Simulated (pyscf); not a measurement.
A first-order saddle from PySCF, ωB97X-D3(BJ)/def2-SVP:

```xyz
12

Si    -1.8900     1.1573     0.2678
O     -0.0851     0.8311     0.5266
Si     1.1271     0.4881    -0.6487
H     -2.8929     0.1286     0.6479
H     -1.6512     0.7944    -1.1956
H     -2.3094     2.5766     0.1484
H      2.3892     0.4133     0.1276
H      0.8015    -0.8086    -1.2863
H      1.1592     1.5951    -1.6333
S     -1.4443     1.5822     2.7022
H     -0.0638     1.0806     1.5564
H     -1.6885     0.3220     3.1130
```

Surface: singlet, charge 0. Lowest wavenumbers (cm⁻¹): 281i, 53, 123, 137, 296.

Q: What reaction is this the transition state of?

A: disiloxane (H₃Si–O–SiH₃) + H₂S ⇌ H₃Si–SH + silanol (HO–SiH₃), a four-centre exchange read from left to right: O–Si, H–S broken and S–Si, H–O formed. At ωB97M-D3(BJ)/def2-TZVP it lies +1.43 eV from the left side and +0.91 eV from the right (each side as separated species at their lowest minima found). On the product side the descent ends in a complex (not fully relaxed), 0.22 eV under the separated species and 1.11 eV under the saddle at ωB97X-D3(BJ)/def2-TZVP. One saddle was located; it need not be the lowest between these sides.
